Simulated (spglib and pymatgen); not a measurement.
```
CELL_PARAMETERS angstrom
      4.07851     0.00000     0.00000
      0.00000     4.07851     0.00000
      0.00000     0.00000     4.07851
ATOMIC_POSITIONS crystal
  Ba 0.00000 0.00000 0.00000
  Zn 0.50000 0.50000 0.50000
```

### Question
Give it as an XYZ file.

### Answer

```xyz
2
Lattice="4.0785 0.0000 0.0000 0.0000 4.0785 0.0000 0.0000 0.0000 4.0785" Properties=species:S:1:pos:R:3 pbc="T T T"
Ba     0.0000     0.0000     0.0000
Zn     2.0393     2.0393     2.0393
```

The structure is the DFT-relaxed one (GGA, GGA+U or r2SCAN) of Materials Project entry mp-902. Worked out with spglib and pymatgen to 0.01 Å.
